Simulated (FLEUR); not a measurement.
# Collinear magnetic orders of ErS2 with FLEUR

Does ErS2 prefer parallel or opposed moments?

Method: PBE with U = 6.7 eV, J = 0.7 eV on Er f; all-electron FLAPW, Dirac cores, scalar-relativistic bands, in FLEUR MaX-R8.1.

## Step 1: The structure

The structure is tetragonal, space group P4/nmm (No. 129). The conventional cell has a = 3.821 Å, b = 3.821 Å, c = 7.862 Å, α = 90.00°, β = 90.00°, γ = 90.00°. Nearest to Er lie 9 S at 2.80 to 2.87 Å. Nearest to S lie 5 Er at 2.80 to 2.82 Å. Nearest to S lie 4 S at 2.70 Å and 4 Er at 2.87 Å. Farther neighbours and most contacts between anions are not listed.

Structure file:

```xyz
6
Lattice="3.8208 0.0000 0.0000 0.0000 3.8208 0.0000 0.0000 0.0000 7.8621" Properties=species:S:1:pos:R:3 pbc="T T T"
Er    0.0000    1.9104    5.7143
Er    1.9104    0.0000    2.1479
S     0.0000    1.9104    2.8981
S     1.9104    0.0000    4.9640
S     0.0000    0.0000    0.0000
S     1.9104    1.9104    0.0000
```

The cell comes from a database of computed structures and need not be the stable phase.

## Step 2: Start 1: ferro ++

The parallel start comes first: it shows whether parallel moments hold. The U counters the self-interaction that shrinks the moments of a localised shell.

The file n_mmp_mat seeds the f occupations with whole cubic orbitals by Hund's first rule, so that the U acts from the first pass. inpgen writes inp.xml from crystal.txt; cutoffs, mixing, functional, smearing and local orbitals are then set in the file. The k list default-1 (kpts.xml, not shown) is a Γ-centred 6×6×6 mesh; where the ranks do not divide the number of points, some are split in two of half the weight.

inp.xml reads:

```
<?xml version="1.0" encoding="UTF-8" standalone="no"?>
<fleurInput fleurInputVersion="0.39">
   <comment>
      ErS2
   </comment>
   <calculationSetup>
      <cutoffs Kmax="3.6" Gmax="10.8" GmaxXC="10.8" numbands="0"/>
      <scfLoop itmax="130" minDistance="0.0001" maxIterBroyd="15" imix="Anderson" alpha="0.05" precondParam="0.0" spinf="2.0" sdNocoIR="T"/>
      <coreElectrons ctail="T" frcor="F" kcrel="0" coretail_lmax="0"/>
      <xcFunctional name="pbe" relativisticCorrections="F"/>
      <magnetism jspins="2"/>
      <soc l_soc="F" theta="0.0" phi="0.0" spav="F"/>
      <expertModes spex="0" secvar="F"/>
      <geometryOptimization l_f="F" forcealpha="1.0" forcemix="BFGS" epsdisp="0.00001" epsforce="0.00001"/>
      <ldaU l_linMix="F" mixParam="0.05" spinf="1.0"/>
   </calculationSetup>
   <cell>
      <bzIntegration valenceElectrons="68.0" mode="hist" fermiSmearingEnergy="0.00110248">
         <kPointListSelection listName="default-1"/>
         <xi:include xmlns:xi="http://www.w3.org/2001/XInclude" href="kpts.xml"> </xi:include>
      </bzIntegration>
      <xi:include xmlns:xi="http://www.w3.org/2001/XInclude" href="sym.xml"> </xi:include>
      <bulkLattice scale="1.0">
         <bravaisMatrix>
            <row-1>    7.2202923731881263     0.0000000000000000     0.0000000000000000</row-1>
            <row-2>    0.0000000000000000     7.2202923731881263     0.0000000000000000</row-2>
            <row-3>    0.0000000000000000     0.0000000000000000    14.8572713977547686</row-3>
         </bravaisMatrix>
      </bulkLattice>
   </cell>
   <atomSpecies>
      <species name="Erbium (Er3.000" element="Er" atomicNumber="68">
         <mtSphere radius="2.68" gridPoints="885" logIncrement="0.015"/>
         <atomicCutoffs lmax="10" lnonsphr="8"/>
         <electronConfig flipSpins="F">
            <coreConfig>(1s1/2) (2s1/2) (2p1/2) (2p3/2) (3s1/2) (3p1/2) (3p3/2) (4s1/2) (3d3/2) (3d5/2) (4p1/2) (4p3/2) (4d3/2) (4d5/2)</coreConfig>
            <valenceConfig>(5s1/2) (5p1/2) (5p3/2) (6s1/2) (4f5/2) (4f7/2)</valenceConfig>
            <stateOccupation state="(4f5/2)" spinUp="3.0" spinDown="2.1428571428571"/>
            <stateOccupation state="(4f7/2)" spinUp="4.0" spinDown="2.8571428571429"/>
         </electronConfig>
         <energyParameters s="6" p="6" d="5" f="4"/>
         <ldaU l="3" U="6.7" J="0.7" l_amf="F"/>
         <lo type="SCLO" l="0" n="5" eDeriv="0"/>
         <lo type="SCLO" l="1" n="5" eDeriv="0"/>
      </species>
      <species name="Sulfur (S)" element="S" atomicNumber="16">
         <mtSphere radius="2.49" gridPoints="823" logIncrement="0.014"/>
         <atomicCutoffs lmax="10" lnonsphr="8"/>
         <electronConfig flipSpins="F">
            <coreConfig>(1s1/2) (2s1/2) (2p1/2) (2p3/2)</coreConfig>
            <valenceConfig>(3s1/2) (3p1/2) (3p3/2)</valenceConfig>
            <stateOccupation state="(3p1/2)" spinUp="0.666667" spinDown="0.666667"/>
            <stateOccupation state="(3p3/2)" spinUp="1.333333" spinDown="1.333333"/>
         </electronConfig>
         <energyParameters s="3" p="3" d="3" f="4"/>
      </species>
   </atomSpecies>
   <atomGroups>
      <atomGroup species="Erbium (Er3.000">
         <relPos label="                   1">-1.000/4.000 1.000/4.000 -.2731929300</relPos>
         <relPos label="                   2">1.000/4.000 -1.000/4.000 .2731929300</relPos>
         <force calculate="T" relaxXYZ="TTT"/>
      </atomGroup>
      <atomGroup species="Sulfur (S)">
         <relPos label="                   3">-1.000/4.000 1.000/4.000 .3686184300</relPos>
         <relPos label="                   4">1.000/4.000 -1.000/4.000 -.3686184300</relPos>
         <force calculate="T" relaxXYZ="TTT"/>
      </atomGroup>
      <atomGroup species="Sulfur (S)">
         <relPos label="                   5">-1.000/4.000 -1.000/4.000 .0000000000</relPos>
         <relPos label="                   6">1.000/4.000 1.000/4.000 .0000000000</relPos>
         <force calculate="T" relaxXYZ="TTT"/>
      </atomGroup>
   </atomGroups>
   <output dos="F" band="F" slice="F">
      <bandDOS minEnergy="-.5*Htr" maxEnergy="0.5*Htr" sigma="0.015" storeEVData="T"/>
      <plotting iplot="0" polar="F">
         <plot TwoD="T" vec1="  1.0  0.0  0.0" vec2="  0.0  1.0  0.0" vec3="  0.0  0.0  1.0" zero="  0.0  0.0  0.0" file="plot"/>
      </plotting>
      <moessbauerParams electricFieldGradient="F" isomerShift="F" coreHyperfine="F" valenceHyperfine="F"/>
   </output>
</fleurInput>
```

crystal.txt reads:

```
ErS2
&input film=F cartesian=F /
3.82081418000  0.00000000000  0.00000000000
0.00000000000  3.82081418000  0.00000000000
0.00000000000  0.00000000000  7.86212944000
1.8897261246
1.0 1.0 1.0

6
68 0.00000000000  0.50000000000  0.72680707000 : 3.000
68 0.50000000000  0.00000000000  0.27319293000 : 3.000
16 0.00000000000  0.50000000000  0.36861843000
16 0.50000000000  0.00000000000  0.63138157000
16 0.00000000000  0.00000000000  0.00000000000
16 0.50000000000  0.50000000000  0.00000000000

&kpt div1=6 div2=6 div3=6 gamma=T /
```

Command:

```console
OMP_NUM_THREADS=1 inpgen -f crystal.txt > inpgen.log  # inp.xml is then edited as shown
OMP_NUM_THREADS=1 mpirun -n 4 fleur_MPI > fleur.log
```

Log:

```text
Welcome to FLEUR        (www.flapw.de)
      MaX-Release 8.1          (www.max-centre.eu)

 ========== k-point set info ==========
 Selected k-point list: default-1
 k-point list type: mesh
 6 x 6 x 6
 Number of k points: 40

 ------------Calculation Setup---------------------------
 Number of MPI-tasks      :            4
 Number of PE/node        :            4
 Number of OMP-threads    :            1
 k-points in parallel     :            4
 pe's per k-point         :            1
 No of k-point loops      :           10
 Eigenvalue solver        :       lapack
 Number of basis functions:          660
 Approximate size of matrices (H+S) per k-point:         0.006 GB
 --------------------------------------------------------
 Iteration:     1   Distance:      62.11534080 me/bohr^3
 Iteration:     2   Distance:      43.40699183 me/bohr^3
 Iteration:     3   Distance:      41.54154873 me/bohr^3
 Iteration:     4   Distance:      91.58324321 me/bohr^3
 Iteration:     5   Distance:      29.82466148 me/bohr^3
 Iteration:     6   Distance:      25.98146553 me/bohr^3
 Iteration:     7   Distance:      17.88808240 me/bohr^3
 Iteration:     8   Distance:       6.40184683 me/bohr^3
 Iteration:     9   Distance:       5.95934242 me/bohr^3
 Iteration:    10   Distance:       5.17865823 me/bohr^3
[... 19 iterations left out ...]
 Iteration:    30   Distance:       0.00504657 me/bohr^3
 Iteration:    31   Distance:       0.00394209 me/bohr^3
 Iteration:    32   Distance:       0.00236768 me/bohr^3
 Iteration:    33   Distance:       0.00229195 me/bohr^3
 Iteration:    34   Distance:       0.00265624 me/bohr^3
 Iteration:    35   Distance:       0.00181356 me/bohr^3
 Iteration:    36   Distance:       0.00052763 me/bohr^3
 Iteration:    37   Distance:       0.00044258 me/bohr^3
 Iteration:    38   Distance:       0.00019870 me/bohr^3
 Iteration:    39   Distance:       0.00006554 me/bohr^3

 ********************************************************************
 Run finished successfully
 Stop message:
   all done
 ********************************************************************

--- out.xml (last complete iteration) ---
<iteration numberForCurrentRun="   39" overallNumber="   39">
         [... left out ...]
         <bandgap value="0.1314167745" units="eV"/>
         <sumValenceSingleParticleEnergies value="-9.3454132739" units="Htr"/>
         <FermiEnergy value="0.3116831354" units="Htr"/>
         <valenceDensity>
            <mtCharges spin="1">
               <mtCharge atomType="1" total="11.4467826" s="1.0756061" p="3.0086101" d="0.3631820" f="6.9937671"/>
               <mtCharge atomType="2" total="2.7159860" s="0.8493886" p="1.8346563" d="0.0257962" f="0.0044174"/>
               <mtCharge atomType="3" total="2.6354239" s="0.8818151" p="1.6753782" d="0.0673114" f="0.0083192"/>
            </mtCharges>
            <mtCharges spin="2">
               <mtCharge atomType="1" total="8.4738332" s="1.0723093" p="3.0006351" d="0.3393190" f="4.0559323"/>
               <mtCharge atomType="2" total="2.7172596" s="0.8501000" p="1.8358710" d="0.0252683" f="0.0043631"/>
               <mtCharge atomType="3" total="2.6312240" s="0.8810910" p="1.6719091" d="0.0673790" f="0.0083030"/>
            </mtCharges>
            <spinDependentCharge spin="1" total="36.9878299" interstitial="3.3914450" mtSpheres="33.5963850"/>
            <spinDependentCharge spin="2" total="31.0121701" interstitial="3.3675365" mtSpheres="27.6446336"/>
            <totalCharge value="68.0000000000"/>
         </valenceDensity>
         [... left out ...]
         <allElectronCharges>
            <spinDependentCharge spin="1" total="102.9878299" interstitial="3.3914695" mtSpheres="99.5963605"/>
            <spinDependentCharge spin="2" total="97.0121701" interstitial="3.3675615" mtSpheres="93.6446086"/>
            <totalCharge value="199.9999999679"/>
         </allElectronCharges>
         <magneticMomentsInMTSpheres units="muBohr">
            <globalMagMoment atomType="1" vec="0.00000   0.00000   2.97295"/>
            <localMagMoment atomType="1" vec="0.00000   0.00000   2.97295"/>
            <globalMagMoment atomType="2" vec="0.00000   0.00000  -0.00127"/>
            <localMagMoment atomType="2" vec="0.00000   0.00000  -0.00127"/>
            <globalMagMoment atomType="3" vec="0.00000   0.00000   0.00420"/>
            <localMagMoment atomType="3" vec="0.00000   0.00000   0.00420"/>
         </magneticMomentsInMTSpheres>
         <moessbauerParams unitsHFF="kG" unitsIS="e/bohr^3" unitsEFG="Htr/bohr^2">
         </moessbauerParams>
         <totalEnergy value="   -27796.5573452183" units="Htr">
            <sumOfEigenvalues value="   -16954.0451706680">
               <coreElectrons value="-16944.6997573940"/>
               <valenceElectrons value="-9.3454132739"/>
            </sumOfEigenvalues>
            <densityCoulombPotentialIntegral value="-46614.6635669026"/>
            <densityEffectivePotentialIntegral value="-47477.7569191785"/>
            <chargeDenXCDenIntegral value="-661.2168641571"/>
            <FockExchangeEnergyValence value="0.0000000000"/>
            <FockExchangeEnergyCore value="0.0000000000"/>
            <atomTypeDependentContributions atomType="1">
               <electronNucleiInteractionDifferentMTs value="32364.5872457021"/>
               <MadelungTerm value="-69.0894919041"/>
            </atomTypeDependentContributions>
            <atomTypeDependentContributions atomType="2">
               <electronNucleiInteractionDifferentMTs value="951.3750827585"/>
               <MadelungTerm value="-9.2538682376"/>
            </atomTypeDependentContributions>
            <atomTypeDependentContributions atomType="3">
               <electronNucleiInteractionDifferentMTs value="949.7358308099"/>
               <MadelungTerm value="-10.0903346692"/>
            </atomTypeDependentContributions>
            <dftUCorrection value="-2.4114079609"/>
            <tkbTimesEntropy value="0.0001289932"/>
            <freeEnergy value="-27796.5574742116"/>
            <extrapolationTo0K value="-27796.5574097150"/>
         </totalEnergy>
         <ldaUDensityMatrix>
            <densityMatrixFor spin="1" atomType="1" uIndex="1" l="3" U="6.70000000" J="0.70000000">
               (+0.99901,+0.00000) (+0.00000,+0.00000) (+0.00000,+0.00000) (+0.00000,+0.00000) (-0.00120,+0.00000) (+0.00000,+0.00000) (+0.00000,+0.00000)
               (+0.00000,+0.00000) (+0.99839,+0.00000) (+0.00000,+0.00000) (+0.00000,+0.00000) (+0.00000,+0.00000) (+0.00046,+0.00000) (+0.00000,+0.00000)
               (+0.00000,+0.00000) (+0.00000,+0.00000) (+0.99937,+0.00000) (+0.00000,+0.00000) (+0.00000,+0.00000) (+0.00000,+0.00000) (-0.00120,+0.00000)
               (+0.00000,+0.00000) (+0.00000,+0.00000) (+0.00000,+0.00000) (+1.00022,+0.00000) (+0.00000,+0.00000) (+0.00000,+0.00000) (+0.00000,+0.00000)
               (-0.00120,+0.00000) (+0.00000,+0.00000) (+0.00000,+0.00000) (+0.00000,+0.00000) (+0.99937,+0.00000) (+0.00000,+0.00000) (+0.00000,+0.00000)
               (+0.00000,+0.00000) (+0.00046,+0.00000) (+0.00000,+0.00000) (+0.00000,+0.00000) (+0.00000,+0.00000) (+0.99839,+0.00000) (+0.00000,+0.00000)
               (+0.00000,+0.00000) (+0.00000,+0.00000) (-0.00120,+0.00000) (+0.00000,+0.00000) (+0.00000,+0.00000) (+0.00000,+0.00000) (+0.99901,+0.00000)
            </densityMatrixFor>
            <densityMatrixFor spin="2" atomType="1" uIndex="1" l="3" U="6.70000000" J="0.70000000">
               (+0.39017,+0.00000) (+0.00000,+0.00000) (+0.00000,+0.00000) (+0.00000,+0.00000) (-0.47910,+0.00000) (+0.00000,+0.00000) (+0.00000,+0.00000)
               (+0.00000,+0.00000) (+0.99674,+0.00000) (+0.00000,+0.00000) (+0.00000,+0.00000) (+0.00000,+0.00000) (+0.00122,+0.00000) (+0.00000,+0.00000)
               (+0.00000,+0.00000) (+0.00000,+0.00000) (+0.62303,+0.00000) (+0.00000,+0.00000) (+0.00000,+0.00000) (+0.00000,+0.00000) (-0.47910,+0.00000)
               (+0.00000,+0.00000) (+0.00000,+0.00000) (+0.00000,+0.00000) (+0.03606,+0.00000) (+0.00000,+0.00000) (+0.00000,+0.00000) (+0.00000,+0.00000)
               (-0.47910,+0.00000) (+0.00000,+0.00000) (+0.00000,+0.00000) (+0.00000,+0.00000) (+0.62303,+0.00000) (+0.00000,+0.00000) (+0.00000,+0.00000)
               (+0.00000,+0.00000) (+0.00122,+0.00000) (+0.00000,+0.00000) (+0.00000,+0.00000) (+0.00000,+0.00000) (+0.99674,+0.00000) (+0.00000,+0.00000)
               (+0.00000,+0.00000) (+0.00000,+0.00000) (-0.47910,+0.00000) (+0.00000,+0.00000) (+0.00000,+0.00000) (+0.00000,+0.00000) (+0.39017,+0.00000)
            </densityMatrixFor>
         </ldaUDensityMatrix>
         <ldaUDensityMatrixConvergence>
            <distance spin="1" distance="0.000000"/>
            <distance spin="2" distance="0.000003"/>
         </ldaUDensityMatrixConvergence>
         <densityConvergence units="me/bohr^3">
            <chargeDensity spin="1" distance="0.0000078457"/>
            <chargeDensity spin="2" distance="0.0000639094"/>
            <overallChargeDensity distance="0.0000632159"/>
            <spinDensity distance="0.0000655415"/>
         </densityConvergence>
      </iteration>
```

It took 2.3 min on 4 MPI ranks of Intel Xeon 6975P-C (Granite Rapids), shared host; peak memory 0.41 GiB.

Spin moment in the muffin-tin sphere by atom:

```csv
atom,spin moment in the muffin-tin sphere (μB)
Er1,2.97
Er2,2.97
S3,0.00
S4,0.00
S5,0.00
S6,0.00
```

Numbers from this step:

```yaml
free_energy: -756382.8617 eV
program_s_band_gap_on_this_mesh_in_a_metal_only_a_level_spacing: 0.1314 eV
magnetization: 5.976 μB
final_state: ferromagnetic
```

After 39 cycles the largest moment stands at 2.97 μB.

(Part 1 of 3 ends here.)

[Logs and program files are shortened in this print: banners, set-up blocks, solver, clock and traceback lines can be left out without a mark of their own.]

[Logs are printed without paths, hosts, clocks, repeated set-up lines and the standing remarks that a program may print on its own settings, such as how far it seeks lower states.]

[Hosts, paths, dates, database ids (printed as entryN), source tags and the programs' standing remarks are cut or masked in the printed files.]

[Where a cell is said to come from a database of computed structures, the database is the Materials Project.]
